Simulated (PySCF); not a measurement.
Gas-phase reaction: Al(CH3)Cl2 + Cl2 → AlHCl2 + CH2Cl2

Method: PySCF energies plus ideal-gas RRHO corrections (1 bar). † marks an energy on the PBE0/def2-TZVP geometry and frequencies; other levels use their own. MP2 freezes the core. All species are closed-shell singlets. Methyl groups turn as free rotors in Al(CH3)Cl2. Al(CH3)Cl2, AlHCl2: computed as isolated molecules; such fragments, hydroxides, amides, oligomers or adducts are transient or little studied in the gas. MP2 isn't extrapolated to the basis-set limit; its ΔH°(298 K) is -47.1 kJ in def2-SVP and -36.0 kJ in def2-TZVPP. The harmonic model lacks anharmonicity and excited electronic states, which grow with temperature; levels with a mode under 35 cm⁻¹ are left out.

```csv
level,"ΔE electronic, kJ","ΔH°(298 K), kJ","ΔS°(298 K), J/K","ΔG°(1600 K), kJ"
HF/def2-TZVP†,-39,-42,2,-43
M06-2X/def2-TZVP†,-17,-20,2,-21
MP2/def2-SVP†,-44,-47,2,-47
MP2/def2-TZVPP†,-32,-36,2,-36
PBE/def2-SVP,-27,-31,1,-30
PBE0/def2-QZVP†,-20,-23,2,-24
PBE0/def2-SVP†,-32,-36,2,-36
PBE0/def2-TZVP,-22,-26,2,-26
ωB97X-V/def2-TZVP†,-28,-31,2,-32
```
ΔH° is lowest at MP2/def2-SVP† and highest at M06-2X/def2-TZVP†. No reference value is set beside these.
